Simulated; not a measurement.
Someone proposes this structure and relaxes it. [MgCl2(CH3)]−, start shape: pyramidal, angles summing to 284°.

```xyz
7

Mg     0.4319     0.7481     1.0729
Cl     2.4229     0.7481    -0.1712
Cl    -0.5636     2.4723    -0.1712
C     -0.4571    -0.7917    -0.0380
H      0.1909    -1.0589    -0.8728
H     -0.6042    -1.6628     0.6004
H     -1.4208    -0.4550    -0.4202
```
Charge -1, spin multiplicity 1.

Q: Does this structure survive relaxation with PBE0-D3(BJ)/def2-TZVPD, restricted, and what comes out?

A: After 10 energy evaluations the energy has fallen by 38.8 kcal/mol and the intended bonds are there, in a shape that is trigonal planar. The end point (C1): very flat minimum (lowest mode 3i cm⁻¹; its symmetry is not resolved).

Final geometry:
Bond lengths (Å): Mg1–Cl2 2.303, Mg1–Cl3 2.303, Mg1–C4 2.123, C4–H5 1.098, C4–H6 1.099, C4–H7 1.097; angles (°): Cl2–Mg1–Cl3 116.9, Cl2–Mg1–C4 121.3, Cl3–Mg1–C4 121.8, Mg1–C4–H5 111.9, Mg1–C4–H6 111.6, Mg1–C4–H7 112.4, H5–C4–H6 106.2, H5–C4–H7 107.3, H6–C4–H7 107.0.

Bonds are judged by distance (1.2 times the sum of covalent radii, 1.32 for bridging hydrogen, 1.5 where pieces are held stiffly; atoms across a flat four-ring of two O, N, S or halogen bridges, and doubly bridged s-block atoms, are not joined).
